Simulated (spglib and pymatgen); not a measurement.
Sb$_{4}$IO$_{6}$ in C2/m

Space group C2/m (No. 12); a = 19.151 Å, b = 4.168 Å, c = 11.256 Å, α = γ = 90.00°, β = 108.93°

```json
[
 {"atom": "Sb", "site": "4i", "symmetry": "m", "x": "0.2663", "y": "0.0000", "z": "0.1676"},
 {"atom": "Sb", "site": "4i", "symmetry": "m", "x": "0.4950", "y": "0.0000", "z": "0.2689"},
 {"atom": "Sb", "site": "4i", "symmetry": "m", "x": "0.4201", "y": "0.5000", "z": "0.0201"},
 {"atom": "Sb", "site": "4i", "symmetry": "m", "x": "0.3089", "y": "0.0000", "z": "0.6656"},
 {"atom": "I", "site": "4i", "symmetry": "m", "x": "0.1106", "y": "0.0000", "z": "0.5226"},
 {"atom": "O", "site": "4i", "symmetry": "m", "x": "0.2336", "y": "0.5000", "z": "0.1906"},
 {"atom": "O", "site": "4i", "symmetry": "m", "x": "0.0315", "y": "0.0000", "z": "0.7904"},
 {"atom": "O", "site": "4i", "symmetry": "m", "x": "0.4299", "y": "0.0000", "z": "0.0808"},
 {"atom": "O", "site": "4i", "symmetry": "m", "x": "0.2045", "y": "0.0000", "z": "0.2893"},
 {"atom": "O", "site": "4i", "symmetry": "m", "x": "0.3132", "y": "0.5000", "z": "0.0019"},
 {"atom": "O", "site": "4i", "symmetry": "m", "x": "0.0866", "y": "0.5000", "z": "0.2191"}
]
```

Task: How many optical modes are there at Γ, of which symmetry, and which show in IR and Raman spectra?

Result: Point group 2/m, 22 atoms in the primitive cell, 66 modes. Γ = 22Ag + 11Bg + 11Au + 22Bu. Acoustic: Au + 2Bu. IR active: 10Au + 20Bu. Raman active: 22Ag + 11Bg. Silent: none. (Labels as in phonopy's character tables, standard setting.)

Task: State what symmetry allows for the dielectric, piezoelectric and elastic tensors.

Result: 
- Point group: 2/m
- Centre of inversion: yes
- Chiral (Sohncke) group: no
- Spontaneous polarisation: forbidden
- Dielectric tensor: 4 independent; non-zero ε11, ε22, ε33, ε13
- Piezoelectric tensor: all zero
- Elastic tensor: 13 independent; non-zero C11, C12, C13, C15, C22, C23, C25, C33, C35, C44, C46, C55, C66

(Cartesian frame: b along y, a along x; Voigt indices.)

Structure: Materials Project mp-1192087, relaxed with DFT. Worked out with spglib and pymatgen to 0.01 Å.
